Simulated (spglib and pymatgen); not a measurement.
**PrBPt₄ in P6/mmm**

Space group P6/mmm (No. 191); a = 5.4711 Å, b = 5.4711 Å, c = 7.6904 Å, α = 90.00°, β = 90.00°, γ = 120.00°

```
atom  site  symmetry       x       y       z
----  ----  --------  ------  ------  ------
Pr      1b     6/mmm  0.0000  0.0000  0.5000
Pr      1a     6/mmm  0.0000  0.0000  0.0000
B       2d      -6m2  0.3333  0.6667  0.5000
Pt      2c      -6m2  0.3333  0.6667  0.0000
Pt      6i       2mm  0.5000  0.5000  0.2997
```

In the conventional cell, repeated periodically, the Pr atom at (0.0000, 0.0000, 0.0000) of the first cell is removed; no atom relaxes.

Q: What space group results, and how do the sites split?

A: Hexagonal, point group 6/mmm (order 24, from 24), Pearson symbol hP11. Geometry alone; nothing is said of energy. Sites in one of the equivalent settings:

Space group P6/mmm (No. 191); a = b = 5.471 Å, c = 7.690 Å, α = β = 90.00°, γ = 120.00°

| atom | site | symmetry | x | y | z |
|---|---|---|---|---|---|
| Pr | 1b | 6/mmm | 0.0000 | 0.0000 | 0.5000 |
| B | 2d | -6m2 | 0.3333 | 0.6667 | 0.5000 |
| Pt | 2c | -6m2 | 0.3333 | 0.6667 | 0.0000 |
| Pt | 6i | 2mm | 0.5000 | 0.5000 | 0.2997 |

The structure is the DFT-relaxed one (GGA, GGA+U or r2SCAN) of Materials Project entry mp-13483. Analysis: spglib and pymatgen, 0.01 Å.
